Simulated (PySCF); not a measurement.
Gas-phase reaction: AgF = Ag + F

Computed with PySCF (xtb for GFN2) and rigid-rotor harmonic-oscillator thermochemistry at 1 bar. † marks an energy on the PBE0/def2-TZVP geometry and frequencies; other levels use their own. CCSD(T) freezes the core. Open shells (unrestricted): Ag (multiplicity 2), F (multiplicity 2); the rest are closed-shell singlets. GFN2 has no spin-polarisation term. Spin-orbit splitting is ignored; it lowers the true energy and changes the entropy of F. Ag: scalar-relativistic def2 core potential, no spin-orbit coupling. CCSD(T) isn't extrapolated to the basis-set limit. Warning, large T1 diagnostic: AgF (CCSD(T)/def2-SVP†).

| level | ΔH°(298 K), kJ |
|---|---|
| CCSD(T)/def2-SVP† | 289 |
| GFN2-xTB | ___ |
| M06-2X/def2-TZVP† | ___ |
| PBE/def2-SVP | 343 |
| ωB97X-V/def2-TZVP† | 335 |

Problem. Some entries are withheld; supply them.

Solution. 
- GFN2-xTB, ΔH°(298 K), kJ: 503
- M06-2X/def2-TZVP†, ΔH°(298 K), kJ: 314
